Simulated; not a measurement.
# Gap against strain: armchair germanene nanoribbon (N = 3, H edges)

Set-up. Plane waves with PAW datasets, PBE, Fermi-Dirac smearing of 0.05 eV, no spin-orbit coupling. The period is scaled from its relaxed value of 7.023 Å and the atoms relax, within the symmetry of the start, at each strain ε (in %); gaps, in eV, are read on a band path.

| period (Å) | energy (eV a cell) | place of the conduction minimum (Γ = 0, Z = 1) | ε | gap |
| --- | --- | --- | --- | --- |
| 6.742 | +0.053 | 0.00 | −4 | 0.7609 |
| 6.883 | +0.014 | 0.00 | −2 | 0.7746 |
| 7.023 | 0.000 | 0.00 | 0 | 0.7908 |
| 7.164 | +0.011 | 0.00 | 2 | 0.796 |
| 7.304 | +0.046 | 0.00 | 4 | 0.8076 |

One run is withheld: period (Å) = 7.445, with ε = 6. Fit a straight line gap = a + b × ε to the 5 rows shown and predict it.

**Fit.** The means are 0 for ε and 0.786 for gap. The sum of products of deviations is 0.2294 and the sum of squares in ε is 40, so b = 0.2294 / 40 = 0.005735 and a = 0.786 − (0.005735) × 0 = 0.786. The residuals' standard deviation, with 3 degrees of freedom, is σ = 0.0032.

**Prediction.** gap = 0.786 + (0.005735) × 6 = 0.8204. The run gave 0.8133, so the prediction less the run is +0.0071. The standard error of a prediction there, σ√(1 + 1/5 + (6 − 0)²/40), is 0.0047, and the miss is 1.5 times that, for a point outside the fitted range. With so few rows σ is itself uncertain.

The gap widens at every step from compression to tension.

**Limits.** Kohn-Sham gaps of a wire among periodic images, which in a check on one flat ribbon (7 Å apart) lowered the gap by 0.2 eV and flattened the slope; the slope b × 100 is a mean deformation potential of the gap, in eV per unit strain. Between neighbouring runs it lies between 0.3 and 0.8 eV, so a bend, a kink or scatter between runs makes one line a rough account. The unstrained row comes from a denser mesh than the others, which shifts its energy a little. Series of this kind are told only where this holds: a gap at every strain (compound wires with polar facets were set aside first). 88 of 101 did.

Measured cost of this study's runs, whether or not they are used above (PBE, Ge3H2, 10 atoms, cutoff 420 eV), all on 4 threads of Arm Neoverse V1, shared host:

| run | k-mesh | runs | wall time |
| --- | --- | --- | --- |
| cell relaxation | 1×1×12 | 1 | 29 s |
| SCF, bands and DOS | 1×1×12 | 1 | 28 s |
| relaxation of atoms and bands | 1×1×9 | 5 | 31 to 43 s each |
